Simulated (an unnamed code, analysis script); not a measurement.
**Fixed-spin-moment curve of VAu4**

Wanted: E(M), the field that holds each moment, and the spin susceptibility of VAu4.

Program: the unnamed code. Level of theory: PBEsol, PAW set soft_1 (files made for PBE). Results are calculated unless marked as measured.

## Step 1: The starting structure

Symmetry: I4/m, No. 87, tetragonal system. The conventional cell has a = 6.491 Å, b = 6.491 Å, c = 4.030 Å, α = 90.00°, β = 90.00°, γ = 90.00°. Nearest to V lie 12 Au at 2.86 to 2.90 Å. Nearest to Au lie 9 Au at 2.83 to 2.98 Å and 3 V at 2.86 to 2.90 Å. Farther neighbours are not listed.

The cell comes from the Materials Project, a database of computed structures, and the real compound, where it exists, may take another one.

## Step 2: Two spin channels first

First a free collinear run, to see which state the typed moments lead to.

input.yaml reads:

```yaml
crystal:
  lattice:
    - [-3.2455251747, 3.2455251747, 2.01502802]
    - [3.2455251747, -3.2455251747, 2.01502802]
    - [3.2455251747, 3.2455251747, -2.01502802]
  atoms:
    - { symbol: V, position: [0.0, 0.0, 0.0], spin: 1.5 }
    - { symbol: Au, position: [0.60341642, 0.20474355, 0.80815997] }
    - { symbol: Au, position: [0.39658358, 0.79525645, 0.19184003] }
    - { symbol: Au, position: [0.20474355, 0.39658358, 0.60132713] }
    - { symbol: Au, position: [0.79525645, 0.60341642, 0.39867287] }
magnetization:
  spin_polarized: true
kpoints:
  mp_grid: { grid: [10, 10, 10] }
hamiltonian:
  xc: pbesol
  pseudopotentials: { kind: paw, paw: { folder: soft_1 }, xc_functional: pbe }
scf:
  occupations: { method: fermi_dirac, width: 0.05 }
  max_iter: 120
  convergence: { dr2_threshold: 1.0e-08 }
  lower_state_search: "off"
output:
  write_density: true
  write_potential: true
  elf: true
  volumetric_format: npy
```

Command:

```console
$ dft run input.yaml --threads 1 --pin off --max-ram 2560MiB --backend cpu --events-out ev --progress --plain --runs-dir out
```

Numbers of over 12 decimals in the logs are rounded to 6 here.

The program printed:

```text
Engine: dft, x86_64-unknown-linux-gnu
Pseudopotentials: kind: paw
Pseudopotential: V, paw, valence charge 13, recommended cutoff 420 eV (normal), soft_1/V.paw
Pseudopotential: Au, paw, valence charge 19, recommended cutoff 420 eV (normal), soft_1/Au.paw
Functional definition: PBEsol
  exchange = pbesol_x
  correlation = pbesol_c
Crystal: 5 atoms, lattice volume = 84.901 Å³
Basis set: ecut = 420 eV, 1671 PW (Γ)
Bands: 55, of which v1, the nominal top of the filled ones, is band 45 counted from 1 (44 counted from 0)
Symmetry: 8 space group operations
Space group: I4/m (ITA 87), of the structure as read, at distance tolerance 4.4e-5 Å
Magnetic group: BNS 87.75 (UNI 735), of the structure as read, at distance tolerance 4.4e-5 Å
k-points: 144 of 1000
Non-local potential: V, projectors of the file, l = 0: 3, l = 1: 2, l = 2: 3, l = 3: 1
Non-local potential: Au, projectors of the file, l = 0: 3, l = 1: 2, l = 2: 2, l = 3: 1
PAW form: soft (Blöchl's): semilocal exchange-correlation on the pseudo side does not see the compensation charge
PAW frozen core: V, regenerated for the run's functional, and the local potential with it (the file was generated under x = pbe(κ = 0.804, μ = 0.219515), c = pbe(β = 0.066725))
PAW frozen core: Au, regenerated for the run's functional, and the local potential with it (the file was generated under x = pbe(κ = 0.804, μ = 0.219515), c = pbe(β = 0.066725))
PAW one-centre angular grid: V, 590 points (default); XC on 64 Gauss nodes
PAW one-centre angular grid: Au, 590 points (default); XC on 64 Gauss nodes
Initial density: superposition of atomic densities (chi_scale 0.1, normalization cell, long waves kept (reshape's long-wave potential 0.00 eV rms))
Starting moments: Σ|m| = 1.5 μB on 1 of 5 sites
Initial wavefunctions: pseudopotential atomic-orbital guess
Functional: x = pbesol(κ = 0.804, μ = 0.123457), c = pbesol(β = 0.046)
SCF iter   1: F=—  HF=-54940.925832 eV  |F-HF|=—  |Δ(HF+E_count)|=         —  Δρ=2.65e-1 (↑2.03e-1 ↓2.65e-1)  dr2=3.36e2  dr2_m=9.34e-1  M=0.613 μB ∫|m|=0.656 μB  β_m=0.30  ethr=3.10e-3  ⟨swp⟩=4.7  Hψ=47793  notcnv=0  defer=69
preconditioner: auto → Kerker (q_TF=auto, 2.750 Å⁻¹)  [metal: Δε(μ)=0.004 eV  Ē_g=7.489 eV  σ=0.050 eV  W_gap=0.02  n_scr=36 (ndim 8)  ℏωp=28.2 eV  f_vac=0.000  D(μ)=8.40/eV (n_scr^D=102)]
spin=Collinear: Kerker preconditioning applied to the charge; magnetization (m = ρ↑ − ρ↓) channel mixes plain (no charge-response kernel on spin).
SCF iter   2: F=—  HF=-54928.428000 eV  |F-HF|=—  |Δ(HF+E_count)|=    1.25e1  Δρ=1.36e-1 (↑1.36e-1 ↓7.29e-2)  dr2=4.07e1  dr2_m=8.29e-1  M=0.277 μB ∫|m|=0.292 μB  β_m=0.30  ethr=3.10e-3  ⟨swp⟩=4.0  Hψ=36532  notcnv=0  defer=658
SCF iter   3: F=—  HF=-54922.320327 eV  |F-HF|=—  |Δ(HF+E_count)|=    6.11e0  Δρ=5.96e-2 (↑5.96e-2 ↓4.42e-2)  dr2=8.65e0  dr2_m=6.14e-2  M=0.871 μB ∫|m|=0.878 μB  β_m=0.30  ethr=3.10e-3  ⟨swp⟩=3.2  Hψ=34126  notcnv=0  defer=734
SCF iter   4: F=—  HF=-54925.993445 eV  |F-HF|=—  |Δ(HF+E_count)|=    3.67e0  Δρ=1.67e-1 (↑1.67e-1 ↓1.11e-1)  dr2=1.01e2  dr2_m=7.46e-1  M=2.014 μB ∫|m|=2.044 μB  β_m=1.00  ethr=3.10e-3  ⟨swp⟩=4.0  Hψ=38520  notcnv=0  defer=605
SCF iter   5: F=—  HF=-54920.742385 eV  |F-HF|=—  |Δ(HF+E_count)|=    5.25e0  Δρ=2.74e-2 (↑2.74e-2 ↓1.78e-2)  dr2=1.67e0  dr2_m=6.06e-2  M=1.368 μB ∫|m|=1.439 μB  β_m=0.30  ethr=3.10e-3  ⟨swp⟩=3.0  Hψ=34385  notcnv=0  defer=690
SCF iter   6: F=—  HF=-54920.599045 eV  |F-HF|=—  |Δ(HF+E_count)|=   1.43e-1  Δρ=9.42e-3 (↑9.35e-3 ↓9.42e-3)  dr2=9.46e-2  dr2_m=4.26e-2  M=1.578 μB ∫|m|=1.698 μB  β_m=1.00  ethr=1.88e-3  ⟨swp⟩=2.3  Hψ=28821  notcnv=0  defer=581
SCF iter   7: F=—  HF=-54920.606759 eV  |F-HF|=—  |Δ(HF+E_count)|=   7.71e-3  Δρ=3.55e-3 (↑3.09e-3 ↓3.55e-3)  dr2=6.63e-3  dr2_m=6.08e-3  M=1.649 μB ∫|m|=1.809 μB  β_m=1.00  ethr=1.06e-4  ⟨swp⟩=2.1  Hψ=27652  notcnv=0  defer=603
SCF iter   8: F=—  HF=-54920.623564 eV  |F-HF|=—  |Δ(HF+E_count)|=   1.68e-2  Δρ=3.95e-3 (↑3.95e-3 ↓1.94e-3)  dr2=8.12e-3  dr2_m=5.94e-3  M=1.727 μB ∫|m|=1.908 μB  β_m=0.30  ethr=7.45e-6  ⟨swp⟩=2.0  Hψ=27768  notcnv=0  defer=602
Mixer restart at iter 8: flushing history
spin-set hold released at iteration 8 (site moments contracting): the magnetisation degrees of freedom join the quasi-Newton model from the next iteration; the mixer history was flushed
SCF iter   9: F=—  HF=-54920.638379 eV  |F-HF|=—  |Δ(HF+E_count)|=   1.48e-2  Δρ=3.23e-3 (↑3.23e-3 ↓2.32e-3)  dr2=2.15e-3  dr2_m=5.53e-3  M=1.748 μB ∫|m|=1.935 μB  β_m=0.65  ethr=7.45e-6  ⟨swp⟩=1.5  Hψ=15962  notcnv=0  defer=602
[...]
SCF iter  11: F=—  HF=-54920.660315 eV  |F-HF|=—  |Δ(HF+E_count)|=   2.09e-3  Δρ=1.21e-3 (↑6.86e-4 ↓1.21e-3)  dr2=6.06e-4  dr2_m=6.11e-4  M=1.879 μB ∫|m|=2.097 μB  β_m=0.78  ethr=2.41e-6  ⟨swp⟩=2.1  Hψ=30526  notcnv=0  defer=602
SCF iter  12: F=—  HF=-54920.661094 eV  |F-HF|=—  |Δ(HF+E_count)|=   7.78e-4  Δρ=3.34e-4 (↑2.90e-4 ↓3.34e-4)  dr2=2.25e-5  dr2_m=6.98e-5  M=1.894 μB ∫|m|=2.114 μB  β_m=0.88  ethr=6.81e-7  ⟨swp⟩=2.0  Hψ=27215  notcnv=0  defer=602
SCF iter  13: F=—  HF=-54920.661142 eV  |F-HF|=—  |Δ(HF+E_count)|=   4.81e-5  Δρ=8.48e-5 (↑8.48e-5 ↓3.90e-5)  dr2=3.27e-6  dr2_m=2.04e-6  M=1.903 μB ∫|m|=2.125 μB  β_m=0.94  ethr=2.53e-8  ⟨swp⟩=2.0  Hψ=27015  notcnv=0  defer=602
SCF iter  14: F=—  HF=-54920.661149 eV  |F-HF|=—  |Δ(HF+E_count)|=   7.07e-6  Δρ=6.58e-5 (↑6.58e-5 ↓9.97e-6)  dr2=2.39e-6  dr2_m=8.39e-7  M=1.905 μB ∫|m|=2.127 μB  β_m=0.97  ethr=3.68e-9  ⟨swp⟩=2.0  Hψ=27125  notcnv=0  defer=602
SCF iter  15: F=—  HF=-54920.661149 eV  |F-HF|=—  |Δ(HF+E_count)|=   2.54e-7  Δρ=1.48e-5 (↑1.48e-5 ↓3.90e-6)  dr2=1.60e-7  dr2_m=5.51e-8  M=1.905 μB ∫|m|=2.128 μB  β_m=0.95  ethr=2.69e-9  ⟨swp⟩=2.1  Hψ=26303  notcnv=0  defer=602
SCF iter  16: F=—  HF=-54920.661149 eV  |F-HF|=—  |Δ(HF+E_count)|=   3.91e-9  Δρ=8.00e-6 (↑8.00e-6 ↓1.86e-6)  dr2=1.04e-7  dr2_m=9.01e-9  M=1.905 μB ∫|m|=2.128 μB  β_m=0.97  ethr=1.80e-10  ⟨swp⟩=2.0  Hψ=27075  notcnv=0  defer=602
SCF iter  17: F=—  HF=-54920.661149 eV  |F-HF|=—  |Δ(HF+E_count)|=   6.10e-9  Δρ=3.04e-6 (↑3.04e-6 ↓7.82e-7)  dr2=1.55e-8  dr2_m=1.37e-9  M=1.905 μB ∫|m|=2.128 μB  β_m=0.91  ethr=1.17e-10  ⟨swp⟩=1.1  Hψ=15271  notcnv=0  defer=602
iter 18 met the thresholds in force, and the SCF goes on: an eigenvalue changes by 0.20 meV, over its tolerance of 0.16 meV (output.eigenvalues, Limitations)
SCF iter  18: F=-54920.661149 eV  HF=-54920.661149 eV  |F-HF|=1.14e-9  |Δ(HF+E_count)|=   1.08e-9  Δρ=9.63e-7 (↑9.63e-7 ↓2.29e-7)  dr2=1.32e-9  dr2_m=1.43e-10  M=1.905 μB ∫|m|=2.128 μB  β_m=0.96  ethr=1.12e-11  ⟨swp⟩=8.9  Hψ=42269  notcnv=0
SCF iter  19: F=-54920.661149 eV  HF=-54920.661149 eV  |F-HF|=3.13e-10  |Δ(HF+E_count)|=  7.28e-12  Δρ=5.28e-7 (↑5.28e-7 ↓1.04e-7)  dr2=3.29e-10  dr2_m=4.36e-11  M=1.905 μB ∫|m|=2.128 μB  ethr=1.48e-12  ⟨swp⟩=1.0  Hψ=32550  notcnv=0
SCF 1 converged in 19 iterations: F = -54920.661149 eV  dr2 = 3.29e-10
  greatest PAW one-centre occupation: 1.000 electrons in one spin orbital (limit 2), on the Au atom at site 4 (counted from 0), in its partial waves of l = 0
SCF converged after 19 iterations
an eigenvalue changed by more than its tolerance at an iteration that met the thresholds in force, so the SCF went on 1 time: the last check found none over its tolerance
Magnetization: 1.9053 μB (45.4527 up, 43.5473 down)
Absolute magnetization: 2.1399 μB (∫|ρ↑−ρ↓|, with the PAW one-centre terms)
Spin contamination: 0.1072 ħ² per cell (⟨S²⟩ above its minimum at these occupations)
Per-site moments (μB) at R_I (Å): [(1.802334, 1.180069), (-0.00162722, 1.168678), (-0.00162722, 1.168678), (-0.00162722, 1.168678), (-0.00162722, 1.168678)]
Free energy (F): -54920.661149 eV
Harris-Foulkes:  -54920.661149 eV  (|F-HF|=3.13e-10)
Internal energy: -54920.622664 eV  (E = F + TS)
E sigma→0 (E₀):  -54920.641907 eV
Entropy (-TS):   -0.038485 eV (-7.697 meV/atom)
Fermi energy:    19.176701 eV
--- Per-component energies (eV) ---
  E_band       = -1079.774361
  E_kinetic    = 2600.590743
  E_local      = -8116.466521  (includes V_loc(G=0)·N_el)
  E_nonlocal   = 486.267366
  E_hartree    = 3469.515509
  E_xc         = -969.363465
  E_vxc        = -1187.602703  (∫ρ·V_xc dr)
  E_paw        = -39458.495520  (= ΣΔE_a)
  E_vpaw       = -1801.601378  (= ΣTr[D̂ρ^β])
  E_aug_tail   = 0.007584  (compensation charges beyond the density's cutoff)
  E_ewald      = -12934.066148
  E_core_change = 1.387787  (= ΣΔE_core)
  E_smearing   = -0.038485  (= −TS)
  E_closure    = 0.000000  (closes the sum)
  Σ components = -54920.661149   (vs F -54920.661149, Δ=0.00e0)
--- Band table (eV; the first three rows and the last of 288) ---
  k-point 0 ↑: bands = [... 41 lower, 16.9606, 18.3662, 18.7313, 19.2263, 19.2263, 20.8516, 20.8516, 21.7012, ... 6 higher]
  k-point 1 ↑: bands = [... 41 lower, 16.9421, 18.3207, 18.7261, 19.2099, 19.2646, 20.2256, 20.8479, 21.8237, ... 6 higher]
  k-point 2 ↑: bands = [... 41 lower, 16.9070, 18.2297, 18.7215, 19.1609, 19.3523, 19.5922, 20.8193, 21.7666, ... 6 higher]
  k-point 143 ↓: bands = [... 41 lower, 17.0472, 17.3144, 17.3144, 20.4426, 20.6789, 20.7273, 20.7273, 20.9805, ... 6 higher]
```

Wall time 5.9 min (1 thread of Intel Xeon at 2.50GHz (Skylake/Cascade Lake), shared host); peak memory 1 GiB.

In the SCF lines HF is the Harris–Foulkes energy and dr2 the Hartree energy of the density residual, in eV; the loop may stop once dr2 is under the threshold and the program's other checks hold. Hψ counts applications of the Hamiltonian.

Spin moment in the atom's sphere by atom:

```csv
atom,spin moment in the atom's sphere (μB)
V1,1.80
Au2,0.00
Au3,0.00
Au4,0.00
Au5,0.00
```

Tables count atoms from 1; parts of the log count from 0.

The run ends ferromagnetic, with a net moment of 1.91 μB a cell. With one V atom carrying the moment, parallel order of its images is forced by the cell, not found.

Spin density in the ab plane of the conventional cell at fractional z = 0.000, with atoms of V and Au within 0.2 Å of it.

Ten even steps from '0' (0.0 e/Å³) to '9' (1.9 e/Å³), each cell a mean:
```
731000000000000026
310000000000000002
000000000000000000
000000000000000000
000000000000000000
000000000000000000
000000000000000000
000000000000000000
000000000000000000
000000000000000000
000000000000000000
000000000000000000
000000000000000000
000000000000000000
000000000000000000
100000000000000001
520000000000000013
951000000000000037
```
Columns run along a (6.5 Å), rows up along b (6.5 Å), edges of the conventional cell, whose origin can differ from the input's. Atoms in or near the plane, at fractional coordinates: V at (0.00, 0.00), Au at (0.20, 0.40), Au at (0.80, 0.60), Au at (0.40, 0.80), Au at (0.60, 0.20).

Valence density in the ab plane of the conventional cell at fractional z = 0.000, with atoms of V and Au within 0.2 Å of it. It is the smooth field of the valence electrons, not physical close to the nuclei.

Values in e/Å³, 10 rows by 16 columns, each cell a mean:
```
 8  3  0  0  0  1  2  1  0  0  0  0  0  0  1  6
 0  0  0  0  2  7 11  8  2  0  0  0  0  0  0  0
 0  0  0  0  2  6 10  7  2  0  0  1  2  2  1  0
 0  0  0  0  0  1  1  1  0  0  1  5 11 10  4  1
 0  0  1  2  1  0  0  0  0  0  1  3  8  8  3  1
 0  2  8 11  7  2  0  0  0  0  0  0  1  1  0  0
 0  2  6  9  6  2  0  0  1  2  2  1  0  0  0  0
 0  0  1  1  1  0  0  1  6 11 10  4  1  0  0  0
 1  0  0  0  0  0  0  1  4  8  7  3  0  0  0  1
11  4  0  0  0  0  0  0  0  1  1  0  0  0  2  8
```
Columns run along a (6.5 Å), rows up along b (6.5 Å), edges of the conventional cell, whose origin can differ from the input's. Atoms in or near the plane, at fractional coordinates: V at (0.00, 0.00), Au at (0.20, 0.40), Au at (0.80, 0.60), Au at (0.40, 0.80), Au at (0.60, 0.20).

ELF in the ab plane of the conventional cell at fractional z = 0.000, with atoms of V and Au within 0.2 Å of it. It is the smooth field of the valence electrons, not physical close to the nuclei.

Ten even steps from '_' (0.13) to '@' (0.77), each cell a mean:
```
%%##::__..::::::::..__________..++%%
**--__..--==++++==--..__________::++
..____::--++**##**==::______....__..
______::--++%%@@##==::......::--::..
______..::++**##**==....::--====--::
________..--==++==::..::==++**++==::
________....::::::....::++##@@##++::
......::::............::++##@@##++::
..::======--::..____..::--++**++==..
..--++####++--....__......::----::..
..==**@@@@**--::....::..........____
..==**####++--....::----::....______
..--==++++==::..::==++**==--..______
..::------::....--++%%%%**==::..____
__..::::....__..--**%%@@**==::..____
--..__________..::++****++--::____--
%%++..__________..--====--::..__--##
%%%%==__________............__..**%%
```
Columns run along a (6.5 Å), rows up along b (6.5 Å), edges of the conventional cell, whose origin can differ from the input's. Atoms in or near the plane, at fractional coordinates: V at (0.00, 0.00), Au at (0.20, 0.40), Au at (0.80, 0.60), Au at (0.40, 0.80), Au at (0.60, 0.20).

## Step 3: The same state on a denser mesh

Levels at the Fermi energy are partly filled, so moments and energy differences can hang on the k-mesh, and the state is solved again on a denser one.

input.yaml, the sections that differ from step 2:

```yaml
crystal:
  lattice:
    - [-3.2455251747, 3.2455251747, 2.01502802]
    - [3.2455251747, -3.2455251747, 2.01502802]
    - [3.2455251747, 3.2455251747, -2.01502802]
  atoms:
    - { symbol: V, position: [0.0, 0.0, 0.0], spin: 1.8 }
    - { symbol: Au, position: [0.60341642, 0.20474355, 0.80815997] }
    - { symbol: Au, position: [0.39658358, 0.79525645, 0.19184003] }
    - { symbol: Au, position: [0.20474355, 0.39658358, 0.60132713] }
    - { symbol: Au, position: [0.79525645, 0.60341642, 0.39867287] }
kpoints:
  mp_grid: { grid: [11, 11, 11] }
basis:
  ecutwfc: 420.0
checkpoint:
  read: start
  write: ck
  compress: false
  write_wavefunctions: false
  write_every: 100000
# magnetization, hamiltonian, scf: as in step 2
# output: removed
```

Command:

```console
$ dft run input.yaml --threads 2 --pin off --max-ram 5120MiB --backend cpu --events-out ev --progress --plain --runs-dir out
```

The program printed:

```text
[...]
Absolute magnetization: 2.1409 μB (∫|ρ↑−ρ↓|, with the PAW one-centre terms)
[...]
Per-site moments (μB) at R_I (Å): [(1.802190, 1.180069), (-0.00137521, 1.168678), (-0.00137521, 1.168678), (-0.00137521, 1.168678), (-0.00137521, 1.168678)]
Free energy (F): -54920.662799 eV
[...]
Internal energy: -54920.625676 eV  (E = F + TS)
E sigma→0 (E₀):  -54920.644237 eV
Entropy (-TS):   -0.037123 eV (-7.425 meV/atom)
Fermi energy:    19.178020 eV
[...]
[key lines of the parts left out:]
SCF converged after 6 iterations
Magnetization: 1.9063 μB (45.4531 up, 43.5469 down)
```

Elapsed: 99 s, on 2 threads; peak memory 1.2 GiB; 1.8 min of CPU time.

Spin moment in the atom's sphere by atom:

| atom | spin moment in the atom's sphere (μB) |
| --- | --- |
| V1 | 1.80 |
| Au2 | 0.00 |
| Au3 | 0.00 |
| Au4 | 0.00 |
| Au5 | 0.00 |

The run ends ferromagnetic, with a net moment of 1.91 μB a cell, against 1.91 μB on the first mesh.

## Step 4: The non-magnetic reference

The state without spin is the zero of E(M).

input.yaml, the sections that differ from step 3:

```yaml
crystal:
  lattice:
    - [-3.2455251747, 3.2455251747, 2.01502802]
    - [3.2455251747, -3.2455251747, 2.01502802]
    - [3.2455251747, 3.2455251747, -2.01502802]
  atoms:
    - { symbol: V, position: [0.0, 0.0, 0.0] }
    - { symbol: Au, position: [0.60341642, 0.20474355, 0.80815997] }
    - { symbol: Au, position: [0.39658358, 0.79525645, 0.19184003] }
    - { symbol: Au, position: [0.20474355, 0.39658358, 0.60132713] }
    - { symbol: Au, position: [0.79525645, 0.60341642, 0.39867287] }
scf:
  occupations: { method: fermi_dirac, width: 0.05 }
  max_iter: 120
  convergence: { dr2_threshold: 1.0e-08 }
# kpoints, hamiltonian, basis: as in step 3
# magnetization: removed
# checkpoint: removed
```

Command:

```console
$ dft run input.yaml --threads 1 --pin off --max-ram 2560MiB --backend cpu --events-out ev --progress --plain --runs-dir out
```

The program printed:

```text
[...]
Crystal: 5 atoms, lattice volume = 84.901 Å³
Basis set: ecut = 420 eV, 1671 PW (Γ)
Bands: 51, of which v1, the nominal top of the filled ones, is band 45 counted from 1 (44 counted from 0)
Symmetry: 8 space group operations
[...]
k-points: 186 of 1331
[...]
SCF iter   1: F=—  HF=-54948.174572 eV  |F-HF|=—  |Δ(HF+E_count)|=         —  Δρ=5.13e-1  dr2=3.98e2  ethr=3.10e-3  ⟨swp⟩=4.3  Hψ=27348  notcnv=0
[...]
SCF iter  13: F=-54920.385325 eV  HF=-54920.385325 eV  |F-HF|=8.95e-10  |Δ(HF+E_count)|=   1.88e-9  Δρ=1.19e-6  dr2=1.38e-9  ethr=1.12e-11  ⟨swp⟩=2.0  Hψ=18587  notcnv=0
SCF 1 converged in 13 iterations: F = -54920.385325 eV  dr2 = 1.38e-9
[...]
SCF converged after 13 iterations
Free energy (F): -54920.385325 eV
[...]
Internal energy: -54920.315114 eV  (E = F + TS)
E sigma→0 (E₀):  -54920.350219 eV
Entropy (-TS):   -0.070211 eV (-14.042 meV/atom)
Fermi energy:    19.356693 eV
[...]
```

Run time: 2.1 min. Hardware: 1 thread; peak memory 0.75 GiB.

The free collinear run lies 277 meV below it.

## Step 5: Without spin, levels printed

Edit input.yaml of step 4 so:

```diff
@@ -22 +22,3 @@
   ecutwfc: 420.0
+output:
+  eigenvalues: true
```

The program printed:

```text
[...]
Crystal: 5 atoms, lattice volume = 84.901 Å³
Basis set: ecut = 420 eV, 1671 PW (Γ)
Bands: 54, of which v1, the nominal top of the filled ones, is band 45 counted from 1 (44 counted from 0)
Symmetry: 8 space group operations
[...]
k-points: 186 of 1331
[...]
--- Band table (eV; the first three rows and the last of 186) ---
  k-point 0: bands = [... 41 lower, 16.9587, 18.8086, 19.3007, 19.5918, 19.5918, 20.8809, 20.8809, 21.9253, ... 5 higher]
  k-point 1: bands = [... 41 lower, 16.9452, 18.7349, 19.2898, 19.5746, 19.6238, 20.4441, 20.8816, 22.0138, ... 5 higher]
  k-point 2: bands = [... 41 lower, 16.9455, 18.5736, 19.2698, 19.5242, 19.7027, 19.9724, 20.8749, 21.9451, ... 5 higher]
  k-point 185: bands = [... 41 lower, 16.7923, 17.2925, 17.5697, 19.6570, 19.7179, 19.8178, 19.9626, 20.0910, ... 5 higher]
[key lines of the parts left out:]
SCF converged after 13 iterations
Free energy (F): -54920.385325 eV
Fermi energy:    19.356689 eV
```

Elapsed: 1.9 min, on 1 thread; peak memory 0.77 GiB.

[end of part 1 of 2]

[Logs and program files are shortened in this print: banners, set-up blocks, solver, clock and traceback lines can be left out without a mark of their own.]

[Logs are printed without paths, hosts, clocks, repeated set-up lines and the standing remarks that a program may print on its own settings, such as how far it seeks lower states.]

[Hosts, paths, dates, database ids (printed as entryN), source tags and the programs' standing remarks are cut or masked in the printed files.]
